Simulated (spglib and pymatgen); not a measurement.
```
ErGeIr
1.0
    6.79321     0.00000     0.00000
    0.00000     4.25548     0.00000
    0.00000     0.00000     7.55618
Er Ge Ir
4 4 4
Cartesian
  3.35897   3.19161   6.10094
  3.43424   1.06387   1.45524
  0.03763   1.06387   2.32285
  6.75558   3.19161   5.23333
  5.37085   1.06387   6.71215
  1.42236   3.19161   0.84403
  4.81897   3.19161   2.93406
  1.97424   1.06387   4.62212
  4.48304   1.06387   4.26637
  2.31017   3.19161   3.28981
  5.70677   3.19161   0.48828
  1.08644   1.06387   7.06790
```

Task: Reduce this cell to its standard setting and name the space group.

Result: Orthorhombic, point group mmm, Pearson symbol oP12; the primitive cell holds 12 atoms. Sites, in one of the equivalent choices of origin:

Space group Pnma (No. 62); a = 6.793 Å, b = 4.255 Å, c = 7.556 Å, α = β = γ = 90.00°

| atom | site | symmetry | x | y | z |
|---|---|---|---|---|---|
| Er | 4c | .m. | 0.0055 | 0.2500 | 0.3074 |
| Ge | 4c | .m. | 0.2094 | 0.7500 | 0.1117 |
| Ir | 4c | .m. | 0.1599 | 0.2500 | 0.9354 |

The structure is the DFT-relaxed one (GGA, GGA+U or r2SCAN) of Materials Project entry mp-21153. Worked out with spglib and pymatgen to 0.01 Å.
